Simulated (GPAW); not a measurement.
# Work function of S/Au(110) at several levels

Wanted: work functions and dipole of S/Au(110), with the cost of each level.

Calculated with GPAW 26.7.0; GPAW, PAW setups; slab in vacuum, relaxation, in the first sound run; inputs show where later runs differ.

**1. Starting point**

The cell holds 6 atoms: 5 Au and 1 S. Cell: a = 4.080 Å, b = 2.885 Å, c = 23.849 Å, α = 90.0°, β = 90.0°, γ = 90.0°. Vacuum lies along c.

Structure file:

```cif
data_structure
_symmetry_space_group_name_H-M 'P 1'
_symmetry_Int_Tables_number 1
_cell_length_a 4.0800
_cell_length_b 2.8850
_cell_length_c 23.8491
_cell_angle_alpha 90.000
_cell_angle_beta 90.000
_cell_angle_gamma 90.000
_cell_volume 280.72
loop_
_atom_site_label
_atom_site_type_symbol
_atom_site_fract_x
_atom_site_fract_y
_atom_site_fract_z
_atom_site_occupancy
Au1 Au 0.00000 0.00000 0.33544 1
Au2 Au 0.50000 0.50000 0.39593 1
Au3 Au 0.00000 0.00000 0.45641 1
Au4 Au 0.50000 0.50000 0.51690 1
Au5 Au 0.00000 0.00000 0.57738 1
S6 S 0.00000 0.50000 0.66456 1
```

**2. Relaxation**

Forces are removed first; all later runs use this geometry. The lowest 3 atoms are held at bulk positions and keep their forces.

run.py reads:

```python
import json
import numpy as np
from ase import Atoms
from ase.constraints import FixAtoms
from ase.optimize import BFGS
from gpaw import GPAW, PW

slab = Atoms(
    ['Au', 'Au', 'Au', 'Au', 'Au', 'S'],
    positions=[
        [0.00000, 0.00000, 8.00000],
        [2.04000, 1.44250, 9.44250],
        [0.00000, 0.00000, 10.88500],
        [2.04000, 1.44250, 12.32749],
        [0.00000, 0.00000, 13.76999],
        [0.00000, 1.44250, 15.84908]],
    cell=[[4.08, 0.0, 0.0], [0.0, 2.885, 0.0], [0.0, 0.0, 23.84908]],
    pbc=[True, True, False])

slab.calc = GPAW(mode=PW(400), xc='PBE', kpts={'size': (8, 11, 1), 'gamma': True},
                 occupations={'name': 'fermi-dirac', 'width': 0.1}, nbands='160%',
                 convergence={'density': 1e-05}, maxiter=200,
                 poissonsolver={'dipolelayer': 'xy'},
                 symmetry={'tolerance': 1e-3, 'extra_ids': [1, 1, 1, 0, 0, 0]}, txt='slab.txt')
result = {}
slab.set_constraint(FixAtoms([0, 1, 2]))
path = []
opt = BFGS(slab, maxstep=0.2)
opt.attach(lambda: path.append((slab.get_potential_energy(), slab.positions.tolist(), slab.get_forces().tolist())))
result['relaxed'] = bool(opt.run(fmax=0.03, steps=40))
result['path'] = path
energy = slab.get_potential_energy()
fermi = slab.calc.get_fermi_level()
v = slab.calc.get_electrostatic_potential().mean((0, 1)) - fermi
n = slab.calc.get_pseudo_density().mean((0, 1))
L = slab.cell[2, 2]
z = np.arange(len(v)) * L / len(v)
low, high = slab.positions[:, 2].min(), slab.positions[:, 2].max()
below, above = np.interp([low - 5.8, high + 5.8], z, v)
slopes = [np.interp(x, z, np.gradient(v, z)) for x in (low - 5.8, high + 5.8)]
eps = np.array([[slab.calc.get_eigenvalues(k, s) for k in range(len(slab.calc.get_ibz_k_points()))]
                for s in range(slab.calc.get_number_of_spins())]) - fermi
top, bottom = eps[eps < 0].max(), eps[eps > 0].min()
dipole = slab.get_dipole_moment()[2]
print(f'energy {energy:.4f} eV, Fermi level {fermi:.4f} eV, dipole {dipole:.5f} e A')
print(f'potential 5.8 A off the faces, from the Fermi level: lower {below:.4f} eV, upper {above:.4f} eV')
print(f'slope of the potential there: lower {slopes[0]:.5f}, upper {slopes[1]:.5f} eV/A')
print(f'nearest levels on the mesh: {top:.4f} and {bottom:.4f} eV')
print('magnetic moment', round(slab.get_magnetic_moment(), 3))
result.update(energy=energy, fermi=fermi, dipole=dipole, below=below, above=above, slopes=slopes, edges=[top, bottom],
              z=z.tolist(), v=v.tolist(), n=n.tolist(), positions=slab.positions.tolist(),
              forces=slab.get_forces(apply_constraint=False).tolist(), moments=slab.get_magnetic_moments().tolist())
json.dump(result, open('result.json', 'w'))
```

Run with:

```console
$ OMP_NUM_THREADS=1 OPENBLAS_NUM_THREADS=1 python run.py
```

Log:

```text
Step          Energy          fmax
BFGS:    0      -17.828092        1.227534
BFGS:    1      -17.854200        1.070577
BFGS:    2      -17.913470        0.557951
BFGS:    3      -17.921765        0.182720
BFGS:    4      -17.923286        0.193532
BFGS:    5      -17.930366        0.314356
BFGS:    6      -17.936800        0.323767
BFGS:    7      -17.942639        0.216637
BFGS:    8      -17.944511        0.176577
BFGS:    9      -17.945666        0.169170
BFGS:   10      -17.947215        0.140953
BFGS:   11      -17.948641        0.128729
BFGS:   12      -17.949652        0.064523
BFGS:   13      -17.949879        0.015578
energy -17.9069 eV, Fermi level -0.1313 eV, dipole -0.06008 e A
potential 5.8 A off the faces, from the Fermi level: lower 5.0269 eV, upper 5.9473 eV
slope of the potential there: lower -0.00002, upper -0.00000 eV/A
nearest levels on the mesh: -0.0353 and 0.0094 eV
magnetic moment 0.0
```

Wall time 32 min (1 thread of Arm Neoverse V2, shared host); peak memory 0.34 GiB.

Relaxation path:

```csv
step,energy less that of the first step (eV),largest force (eV/Å)
1,0.0000,1.2275
2,-0.0269,1.0706
3,-0.0886,0.5580
4,-0.0967,0.1827
5,-0.0982,0.1935
6,-0.1053,0.3144
7,-0.1116,0.3238
8,-0.1171,0.2166
9,-0.1189,0.1766
10,-0.1201,0.1692
11,-0.1217,0.1410
12,-0.1234,0.1287
13,-0.1247,0.0645
14,-0.1250,0.0156
```

The atoms that moved most (Å):

```csv
atom,dx,dy,dz,length
Au5,0.000,0.000,0.242,0.242
S6,0.000,0.000,0.104,0.104
Au4,0.000,0.000,0.100,0.100
```

Final coordinates:

```xyz
6
Lattice="4.0800 0.0000 0.0000 0.0000 2.8850 0.0000 0.0000 0.0000 23.8491" Properties=species:S:1:pos:R:3
Au    0.0000    0.0000    8.0000
Au    2.0400    1.4425    9.4425
Au    0.0000    0.0000   10.8850
Au    2.0400    1.4425   12.4278
Au    0.0000    0.0000   14.0122
S     0.0000    1.4425   15.9531
```

Numbers from this step:

* dipole along the normal: -0.06008 e·Å
* levels nearest the Fermi level on the mesh: -0.03535, 0.009422 eV from the Fermi level
* upper work function: 5.947 eV
* lower work function: 5.027 eV

The electrostatic potential energy of an electron (without an applied field's), less the Fermi level, planar mean oscillates, so the rows of the table below give means over windows of 1 Å about each position, cut where the curve ends. Its maxima inside the range that stand out by 2 % of the span (Å: eV): 8.7: -5.94, 10.1: -6.34, 11.7: -4.84, 13.2: -4.27, 15.1: 1.20. Its minima: 8.0: -12.7, 9.5: -13.5, 10.9: -13.4, 12.5: -13.1, 13.9: -12.8, 16.0: -11.7.

The electrostatic potential energy of an electron (without an applied field's), less the Fermi level, planar mean by z; means over each step:

```csv
z (Å),"electrostatic potential energy of an electron (without an applied field's), less the Fermi level, planar mean (eV)"
0,5.20
1,5.03
2,5.03
3,5.03
4,5.03
5,5.01
6,4.81
7,1.55
8,-10.0
9,-9.19
10,-8.85
11,-10.7
12,-8.55
13,-7.30
14,-10.1
15,-0.679
16,-7.15
17,4.02
18,5.87
19,5.94
20,5.95
21,5.95
22,5.95
23,5.94
```

The pseudo valence density, planar mean oscillates, so the rows of the table below give means over windows of 1 Å about each position, cut where the curve ends. Its maxima inside the range that stand out by 2 % of the span (Å: e/Å³): 8.1: 0.804, 9.4: 0.835, 10.9: 0.841, 12.4: 0.816, 14.1: 0.802, 15.5: 0.312, 16.2: 0.307. Its minima: 8.7: 0.489, 10.2: 0.490, 11.7: 0.440, 13.2: 0.415, 15.1: 0.235, 16.0: 0.275.

Table of pseudo valence density, planar mean by z; means over each step:

z (Å), pseudo valence density, planar mean (e/Å³) and a bar:
```
        4      0.000 
        5      0.001 
        6      0.010 
        7      0.157 #######
        8      0.656 #############################
        9      0.627 ############################
       10      0.602 ###########################
       11      0.681 ##############################
       12      0.595 ##########################
       13      0.537 ########################
       14      0.641 ############################
       15      0.281 ############
       16      0.292 #############
       17      0.098 ####
       18      0.005 
       19      0.000 
       20      0.000
```

The relaxation lowered the energy of the cell by 0.125 eV (energies extrapolated to zero smearing; the optimiser's log prints free energies). The largest force left on a free atom is 0.016 eV/Å.

**3. The slab's potential**

The work function is the vacuum plateau of the electrostatic potential less the Fermi level; a dipole layer lets the two faces have plateaus of their own.

This step: GPAW, PAW setups; slab in vacuum (GPAW 26.7.0).

Edit run.py of step 2 so:

```diff
@@ -3,4 +3,2 @@
 from ase import Atoms
-from ase.constraints import FixAtoms
-from ase.optimize import BFGS
 from gpaw import GPAW, PW
@@ -13,5 +11,5 @@
         [0.00000, 0.00000, 10.88500],
-        [2.04000, 1.44250, 12.32749],
-        [0.00000, 0.00000, 13.76999],
-        [0.00000, 1.44250, 15.84908]],
+        [2.04000, 1.44250, 12.42779],
+        [0.00000, -0.00000, 14.01220],
+        [0.00000, 1.44250, 15.95307]],
     cell=[[4.08, 0.0, 0.0], [0.0, 2.885, 0.0], [0.0, 0.0, 23.84908]],
@@ -23,10 +21,4 @@
                  poissonsolver={'dipolelayer': 'xy'},
-                 symmetry={'tolerance': 1e-3, 'extra_ids': [1, 1, 1, 0, 0, 0]}, txt='slab.txt')
+                 symmetry={'tolerance': 1e-3}, txt='slab.txt')
 result = {}
-slab.set_constraint(FixAtoms([0, 1, 2]))
-path = []
-opt = BFGS(slab, maxstep=0.2)
-opt.attach(lambda: path.append((slab.get_potential_energy(), slab.positions.tolist(), slab.get_forces().tolist())))
-result['relaxed'] = bool(opt.run(fmax=0.03, steps=40))
-result['path'] = path
 energy = slab.get_potential_energy()
```

Log:

```text
energy -17.9069 eV, Fermi level -0.1313 eV, dipole -0.06018 e A
potential 5.8 A off the faces, from the Fermi level: lower 5.0268 eV, upper 5.9472 eV
slope of the potential there: lower 0.00000, upper -0.00001 eV/A
nearest levels on the mesh: -0.0353 and 0.0094 eV
magnetic moment 0.0
```

Run time: 3.8 min. Hardware: 1 thread; peak memory 0.34 GiB.

Numbers from this step:

- dipole along the normal: -0.06018 e·Å
- levels nearest the Fermi level on the mesh: -0.03534, 0.009406 eV from the Fermi level

The electrostatic potential energy of an electron (without an applied field's), less the Fermi level, planar mean oscillates, so the rows of the table below give means over windows of 0.5 Å about each position, cut where the curve ends. Its maxima inside the range that stand out by 2 % of the span (Å: eV): 8.73: -5.94, 10.11: -6.34, 11.71: -4.84, 13.20: -4.27, 15.12: 1.20. Its minima: 7.99: -12.7, 9.48: -13.5, 10.86: -13.4, 12.46: -13.1, 13.95: -12.8, 15.97: -11.7.

Electrostatic potential energy of an electron (without an applied field's), less the Fermi level, planar mean against z; means over each step:

z (Å), electrostatic potential energy of an electron (without an applied field's), less the Fermi level, planar mean (eV) and a bar from the least value:
```
      0.0        5.3 #############################
      0.5        5.1 #############################
      1.0        5.0 #############################
      1.5        5.0 #############################
      2.0        5.0 #############################
      2.5        5.0 #############################
      3.0        5.0 #############################
      3.5        5.0 #############################
      4.0        5.0 #############################
      4.5        5.0 #############################
      5.0        5.0 ############################
      5.5        5.0 ############################
      6.0        4.9 ############################
      6.5        4.3 ###########################
      7.0        2.2 ########################
      7.5       -4.8 #############
      8.0      -11.8 #
      8.5       -7.8 ########
      9.0       -8.6 ######
      9.5      -12.6 
     10.0       -7.7 ########
     10.5       -9.5 #####
     11.0      -12.1 #
     11.5       -6.2 ##########
     12.0       -8.2 #######
     12.5      -12.1 #
     13.0       -6.2 ##########
     13.5       -6.9 #########
     14.0      -12.0 #
     14.5       -5.4 ############
     15.0        0.6 #####################
     15.5       -3.4 ###############
     16.0       -9.9 ####
     16.5       -0.8 ###################
     17.0        4.5 ############################
     17.5        5.7 ##############################
     18.0        5.9 ##############################
     18.5        5.9 ##############################
     19.0        5.9 ##############################
     19.5        5.9 ##############################
     20.0        5.9 ##############################
     20.5        5.9 ##############################
     21.0        5.9 ##############################
     21.5        5.9 ##############################
     22.0        5.9 ##############################
     22.5        5.9 ##############################
     23.0        5.9 ##############################
     23.5        5.9 ##############################
```

The pseudo valence density, planar mean oscillates, so the rows of the table below give means over windows of 1 Å about each position, cut where the curve ends. Its maxima inside the range that stand out by 2 % of the span (Å: e/Å³): 8.1: 0.804, 9.4: 0.835, 10.9: 0.841, 12.4: 0.816, 14.1: 0.802, 15.5: 0.312, 16.2: 0.307. Its minima: 8.7: 0.489, 10.2: 0.490, 11.7: 0.440, 13.2: 0.415, 15.1: 0.235, 16.0: 0.275.

Table of pseudo valence density, planar mean by z; means over each step:

```csv
z (Å),"pseudo valence density, planar mean (e/Å³)"
4,4.3e-5
5,6.0e-4
6,0.00955
7,0.157
8,0.656
9,0.627
10,0.602
11,0.681
12,0.595
13,0.537
14,0.641
15,0.281
16,0.292
17,0.0984
18,0.00475
19,1.9e-4
20,8.7e-6
```

Force by atom:

```csv
atom,x (eV/Å),y (eV/Å),z (eV/Å),size
Au1,0.000,0.000,-0.171,0.171
Au2,0.000,0.000,-0.582,0.582
Au3,0.000,0.000,0.746,0.746
Au4,0.000,0.000,0.007,0.007
Au5,0.000,0.000,0.016,0.016
S6,0.000,0.000,-0.016,0.016
```

The potential is flat to 6.1e-6 eV/Å where it is read, so the vacuum is wide enough.

**4. Self-consistent run: xc = "vdW-DF2"**

The same geometry under vdW-DF2, to see how far the functional moves the levels against the vacuum (the van der Waals functionals take revPBE setups).

Edit run.py of step 3 so:

```diff
@@ -17,3 +17,3 @@
 
-slab.calc = GPAW(mode=PW(400), xc='PBE', kpts={'size': (8, 11, 1), 'gamma': True},
+slab.calc = GPAW(mode=PW(400), xc='vdW-DF2', kpts={'size': (8, 11, 1), 'gamma': True},
                  occupations={'name': 'fermi-dirac', 'width': 0.1}, nbands='160%',
```

Log:

```text
energy -846.6001 eV, Fermi level -0.2925 eV, dipole -0.05979 e A
potential 5.8 A off the faces, from the Fermi level: lower 5.4327 eV, upper 6.3471 eV
slope of the potential there: lower -0.00011, upper 0.00000 eV/A
nearest levels on the mesh: -0.0636 and 0.0036 eV
magnetic moment 0.0
```

Run time: 5.2 min. Hardware: 1 thread; peak memory 0.5 GiB.

This step gave:

```
dipole along the normal                    : -0.05979 e·Å
levels nearest the Fermi level on the mesh : -0.06356, 0.003579 eV from the Fermi level
upper work function                        : 6.347 eV
lower work function                        : 5.433 eV
```

The electrostatic potential energy of an electron (without an applied field's), less the Fermi level, planar mean oscillates, so the rows of the table below give means over windows of 1 Å about each position, cut where the curve ends. Its maxima inside the range that stand out by 2 % of the span (Å: eV): 8.7: -6.22, 10.1: -6.66, 11.7: -5.16, 13.2: -4.53, 15.1: 1.16. Its minima: 8.0: -12.8, 9.5: -13.8, 10.9: -13.7, 12.5: -13.4, 13.9: -13.0, 16.0: -11.5.

Table of electrostatic potential energy of an electron (without an applied field's), less the Fermi level, planar mean by z; means over each step:

z (Å), electrostatic potential energy of an electron (without an applied field's), less the Fermi level, planar mean (eV) and a bar from the least value:
```
        0        5.6 #############################
        1        5.4 ############################
        2        5.4 ############################
        3        5.4 ############################
        4        5.4 ############################
        5        5.4 ############################
        6        5.2 ############################
        7        1.7 ######################
        8      -10.2 #
        9       -9.5 ###
       10       -9.2 ###
       11      -11.0 
       12       -8.9 ####
       13       -7.6 ######
       14      -10.3 #
       15       -0.7 ##################
       16       -7.0 #######
       17        4.3 ###########################
       18        6.3 ##############################
       19        6.3 ##############################
       20        6.3 ##############################
       21        6.3 ##############################
       22        6.3 ##############################
       23        6.3 ##############################
```

Pseudo valence density, planar mean against z:

```csv
z (Å),"pseudo valence density, planar mean (e/Å³)"
0.00,0
0.64,0
1.28,0
1.92,1.3e-6
2.56,1.9e-6
3.19,8.5e-6
3.83,3.1e-5
4.47,1.5e-4
5.11,7.7e-4
5.75,0.00387
6.39,0.0208
7.03,0.132
7.67,0.556
8.30,0.660
8.94,0.536
9.58,0.801
10.22,0.491
10.86,0.841
11.50,0.457
12.14,0.659
12.78,0.599
13.42,0.438
14.05,0.803
14.69,0.298
15.33,0.267
15.97,0.276
16.61,0.204
17.25,0.0346
17.89,0.00473
18.53,6.5e-4
19.16,9.1e-5
19.80,1.4e-5
20.44,2.4e-6
21.08,1.1e-6
21.72,0
22.36,0
23.00,0
23.64,0
```

Force by atom:

```csv
atom,x (eV/Å),y (eV/Å),z (eV/Å),size
Au1,0.00,0.00,-1.41,1.41
Au2,0.00,0.00,-0.87,0.87
Au3,0.00,0.00,0.93,0.93
Au4,0.00,0.00,0.38,0.38
Au5,0.00,0.00,-0.05,0.05
S6,0.00,0.00,1.03,1.03
```

The upper face's work function is 6.347 eV, against 5.947 eV in the first plane-wave PBE run at this geometry.

[end of part 1 of 2]

[Logs are printed without paths, hosts, clocks, repeated set-up lines and the standing remarks that a program may print on its own settings, such as how far it seeks lower states.]

[Hosts, paths, dates, database ids (printed as entryN), source tags and the programs' standing remarks are cut or masked in the printed files.]
